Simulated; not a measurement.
**A self-consistent single point of Rb2LiMoF6 (Fm-3m, 10 atoms in the cell) with the unnamed code**

Level of theory: LDA (PW92), default PAW files made with PBE (plane waves; the unnamed code).

Input as run:

Input for the unnamed code:
```yaml
# Rb2LiMoF6
crystal:
  lattice:
    - [0.00000000, 4.25075500, 4.25075500]
    - [4.25075500, 0.00000000, 4.25075500]
    - [4.25075500, 4.25075500, 0.00000000]
  atoms:
    - { symbol: Rb, position: [0.75000000, 0.75000000, 0.75000000] }
    - { symbol: Rb, position: [0.25000000, 0.25000000, 0.25000000] }
    - { symbol: Li, position: [0.50000000, 0.50000000, 0.50000000] }
    - { symbol: Mo, position: [0.00000000, 0.00000000, 0.00000000], spin: 2.0 }
    - { symbol: F, position: [0.75444000, 0.24556000, 0.24556000] }
    - { symbol: F, position: [0.24556000, 0.75444000, 0.75444000] }
    - { symbol: F, position: [0.24556000, 0.75444000, 0.24556000] }
    - { symbol: F, position: [0.75444000, 0.24556000, 0.75444000] }
    - { symbol: F, position: [0.24556000, 0.24556000, 0.75444000] }
    - { symbol: F, position: [0.75444000, 0.75444000, 0.24556000] }
basis:
  ecutwfc: 420.0 eV
kpoints:
  mp_grid: { grid: [4, 4, 4] }
hamiltonian:
  xc: lda
  pseudopotentials: { kind: paw }
magnetization:
  spin_polarized: true
scf:
  occupations: { method: gaussian, width: 0.01 eV }
output:
  forces: true
  eigenvalues: true
  stress: true
```

Output (repeated stretches shortened):

```
WARN dft: RAYON_NUM_THREADS=1 ignored (pool sized by the plan → 1); use --threads N
Pseudopotentials: kind: paw
Pseudopotential: Rb, paw, valence charge 9
Pseudopotential: Li, paw, valence charge 3
Pseudopotential: Mo, paw, valence charge 14
Pseudopotential: F, paw, valence charge 7
Crystal: 10 atoms, lattice volume = 153.613 Å³
Basis set: ecut = 420 eV, 2975 PW (Γ)
Bands: 50, of which v1, the nominal top of the filled ones, is band 39 counted from 1 (38 counted from 0)
Symmetry: 48 space group operations
Space group: Fm-3m (ITA 225), of the structure as read, at distance tolerance 5.4e-5 Å
Magnetic group: BNS 225.116 (UNI 1618), of the structure as read, at distance tolerance 5.4e-5 Å
k-points: 8 of 64
PAW frozen core: Rb, regenerated for the run's functional, and the local potential with it
PAW frozen core: Mo, regenerated for the run's functional, and the local potential with it
PAW frozen core: F, regenerated for the run's functional, and the local potential with it
Initial density: superposition of atomic densities (chi_scale 0.1, normalization cell, long waves kept (reshape's long-wave potential 0.01 eV rms))
Starting moments: Σ|m| = 2 μB on 1 of 10 sites
Initial wavefunctions: pseudopotential atomic-orbital guess
Eigensolver: davidson
Functional: x = slater, c = lda
SCF iter   1: F=—  HF=-16165.297547 eV  |F-HF|=—  |Δ(HF+E_count)|=         —  Δρ=7.08e-2 (↑7.08e-2 ↓6.97e-2)  dr2=2.36e1  dr2_m=6.14e-1  M=3.000 μB ∫|m|=3.055 μB  β_m=0.30  ethr=3.10e-3  ⟨swp⟩=7.5  Hψ=3305  notcnv=0  defer=4
Mixer restart at iter 1: flushing history
all-band conjugate gradients solve this SCF's bands
preconditioner: auto → Resta (q_TF=auto, 2.432 Å⁻¹)
spin=Collinear: Resta preconditioning applied to the charge; magnetization (m = ρ↑ − ρ↓) channel mixes plain (no charge-response kernel on spin).
SCF iter   2: F=—  HF=-16159.676602 eV  |F-HF|=—  |Δ(HF+E_count)|=    5.62e0  Δρ=2.91e-2 (↑2.91e-2 ↓2.42e-2)  dr2=4.19e0  dr2_m=3.06e-1  M=3.000 μB ∫|m|=3.053 μB  β_m=0.38  ethr=3.10e-3  ⟨swp⟩=3.4  Hψ=1645  notcnv=0  defer=81
SCF iter   3: F=—  HF=-16158.513289 eV  |F-HF|=—  |Δ(HF+E_count)|=    1.16e0  Δρ=1.47e-2 (↑1.47e-2 ↓1.14e-2)  dr2=1.15e0  dr2_m=8.71e-2  M=3.000 μB ∫|m|=3.056 μB  β_m=0.64  ethr=3.10e-3  ⟨swp⟩=2.8  Hψ=1435  notcnv=0  defer=80
SCF iter   4: F=—  HF=-16158.058667 eV  |F-HF|=—  |Δ(HF+E_count)|=   4.55e-1  Δρ=2.99e-3 (↑2.99e-3 ↓2.95e-3)  dr2=5.54e-2  dr2_m=2.79e-5  M=3.000 μB ∫|m|=3.067 μB  β_m=0.82  ethr=1.49e-3  ⟨swp⟩=3.1  Hψ=1525  notcnv=0  defer=76
SCF iter   5: F=—  HF=-16158.046076 eV  |F-HF|=—  |Δ(HF+E_count)|=   1.26e-2  Δρ=6.21e-4 (↑5.50e-4 ↓6.21e-4)  dr2=3.93e-3  dr2_m=1.17e-5  M=3.000 μB ∫|m|=3.069 μB  β_m=0.91  ethr=7.19e-5  ⟨swp⟩=3.0  Hψ=1521  notcnv=0  defer=78
SCF iter   6: F=—  HF=-16158.045471 eV  |F-HF|=—  |Δ(HF+E_count)|=   6.05e-4  Δρ=2.65e-4 (↑2.65e-4 ↓2.34e-4)  dr2=3.13e-4  dr2_m=1.03e-5  M=3.000 μB ∫|m|=3.069 μB  β_m=0.94  ethr=5.10e-6  ⟨swp⟩=2.7  Hψ=1527  notcnv=0  defer=78
SCF iter   7: F=—  HF=-16158.045384 eV  |F-HF|=—  |Δ(HF+E_count)|=   8.72e-5  Δρ=5.12e-5 (↑5.12e-5 ↓5.05e-5)  dr2=1.92e-5  dr2_m=3.89e-7  M=3.000 μB ∫|m|=3.069 μB  β_m=0.95  ethr=4.07e-7  ⟨swp⟩=2.0  Hψ=1397  notcnv=0  defer=78
SCF iter   8: F=—  HF=-16158.045378 eV  |F-HF|=—  |Δ(HF+E_count)|=   6.03e-6  Δρ=1.73e-5 (↑1.30e-5 ↓1.73e-5)  dr2=2.38e-6  dr2_m=2.62e-8  M=3.000 μB ∫|m|=3.069 μB  β_m=0.97  ethr=2.49e-8  ⟨swp⟩=2.0  Hψ=1292  notcnv=0  defer=78
SCF iter   9: F=—  HF=-16158.045377 eV  |F-HF|=—  |Δ(HF+E_count)|=   3.86e-7  Δρ=5.33e-6 (↑4.91e-6 ↓5.33e-6)  dr2=1.83e-7  dr2_m=2.15e-9  M=3.000 μB ∫|m|=3.069 μB  β_m=0.99  ethr=3.09e-9  ⟨swp⟩=2.0  Hψ=1323  notcnv=0  defer=78
SCF iter  10: F=—  HF=-16158.045377 eV  |F-HF|=—  |Δ(HF+E_count)|=   3.78e-8  Δρ=1.03e-6 (↑6.11e-7 ↓1.03e-6)  dr2=4.94e-9  dr2_m=1.61e-10  M=3.000 μB ∫|m|=3.069 μB  β_m=0.99  ethr=2.37e-10  ⟨swp⟩=2.1  Hψ=1162  notcnv=0  defer=78
SCF iter  11: F=-16158.045377 eV  HF=-16158.045377 eV  |F-HF|=9.09e-11  |Δ(HF+E_count)|=  9.46e-11  Δρ=1.10e-7 (↑1.07e-7 ↓1.10e-7)  dr2=1.24e-10  dr2_m=1.21e-12  M=3.000 μB ∫|m|=3.069 μB  ethr=6.41e-12  ⟨swp⟩=10.8  Hψ=3505  notcnv=0
SCF 1 converged in 11 iterations: F = -16158.045377 eV  dr2 = 1.24e-10
SCF converged after 11 iterations
Magnetization: 3.0000 μB (40.0000 up, 37.0000 down)
Absolute magnetization: 3.0761 μB (∫|ρ↑−ρ↓|, with the PAW one-centre terms)
Spin contamination: 0.0057 ħ² per cell (⟨S²⟩ above its minimum at these occupations)
Per-site moments (μB) at R_I (Å): [(0.0011625338443139437, 1.2399645604336058), (0.0011625338443136213, 1.2399645604336058), (-0.0010397964037698704, 0.8922887343149999), (1.6770575946042674, 0.861147703185), (0.04789703999254771, 0.861147703185), [...]
Free energy (F): -16158.045377 eV
Harris-Foulkes:  -16158.045377 eV  (|F-HF|=9.09e-11)
Internal energy: -16158.045377 eV  (E = F + TS)
E sigma→0 (E₀):  -16158.045377 eV
Fermi energy:    7.133241 eV
--- Per-component energies (eV) ---
  E_band       = -646.798265
  E_kinetic    = 2073.227962
  E_local      = -6284.660402  (includes V_loc(G=0)·N_el)
  E_nonlocal   = 925.813728
  E_hartree    = 2198.254770
  E_xc         = -916.619360
  E_vxc        = -1117.879434  (∫ρ·V_xc dr)
  E_paw        = -9279.587528  (= ΣΔE_a)
  E_vpaw       = -639.821762  (= ΣTr[D̂ρ^β])
  E_aug_tail   = 0.011971  (compensation charges beyond the density's cutoff)
  E_ewald      = -4876.181365
  E_core_change = 1.694845  (= ΣΔE_core)
  E_smearing   = -0.000000  (= −TS)
  E_closure    = -0.000000  (closes the sum)
  Σ components = -16158.045377   (vs F -16158.045377, Δ=0.00e0)
--- Forces (eV/Å), atoms counted from 1 ---
  atom   1  Rb     0.00000000     0.00000000    -0.00000000
  atom   2  Rb    -0.00000000    -0.00000000    -0.00000000
  atom   3  Li     0.00000000    -0.00000000    -0.00000000
  atom   4  Mo    -0.00000000     0.00000000     0.00000000
  atom   5  F     -0.56352117     0.00000000    -0.00000000
  atom   6  F      0.56352117    -0.00000000     0.00000000
  atom   7  F     -0.00000000    -0.56352117     0.00000000
  atom   8  F      0.00000000     0.56352117    -0.00000000
  atom   9  F     -0.00000000     0.00000000    -0.56352117
  atom  10  F     -0.00000000     0.00000000     0.56352117
  max |Σ_I F_I| component: 2.22e-16 eV/Å
--- Stress (GPa, compression-positive) ---
       -7.631875      -0.000000       0.000000
       -0.000000      -7.631875      -0.000000
        0.000000      -0.000000      -7.631875
  P = ⅓ Tr σ = -7.6319 GPa (-76.319 kbar)
  The stress holds the Pulay correction. Without it, at fixed plane waves, as pw.x and ABINIT print it: P = -8.2918 GPa
--- Band table (eV; the first three rows and the last of 16) ---
  k-point 0 ↑: bands = ["-55.7326", "-38.3370", "-29.9818", "-29.9818", "-29.9818", "-20.0537", "-19.9598", "-17.2930", "-17.0628", "-17.0628", "-16.9299", "-16.9299", "-16.9299", "-4.4977", "-4.4977", "-4.4977", "-4.1693", "-4.1693", "-4.1693", [...]
  k-point 1 ↑: bands = ["-55.7326", "-38.3370", "-29.9820", "-29.9818", "-29.9818", "-20.0335", "-19.9678", "-17.2792", "-17.0942", "-17.0942", "-16.9734", "-16.8986", "-16.8986", "-4.4189", "-4.4189", "-4.3305", "-4.1828", "-4.1828", "-4.1034", [...]
  k-point 2 ↑: bands = ["-55.7326", "-38.3370", "-29.9821", "-29.9818", "-29.9818", "-19.9957", "-19.9933", "-17.2589", "-17.1178", "-17.1178", "-17.0234", "-16.8752", "-16.8752", "-4.2837", "-4.2837", "-4.2511", "-4.2511", "-4.0938", "-4.0865", [...]
  k-point 7 ↓: bands = ["-54.1286", "-38.3389", "-28.2966", "-28.2966", "-28.2965", "-19.9887", "-19.9887", "-17.1490", "-17.0914", "-16.9945", "-16.8201", "-16.8201", "-16.8018", "-4.2526", "-4.2396", "-4.1930", "-4.1930", "-4.0363", "-4.0191", [...]
```

The run converged in 11 iterations.

The starting cell comes from a database of computed structures (which also holds hypothetical and non-ambient phases and stackings), without a prior relaxation at this level. With one magnetic atom in the cell only a parallel order is possible. With a pressure of about -8 GPa the cell is away from its equilibrium volume at this level. The unnamed code's pressure includes its estimate of the finite-basis (Pulay) stress. Without the estimate this run gives -8.29 GPa.
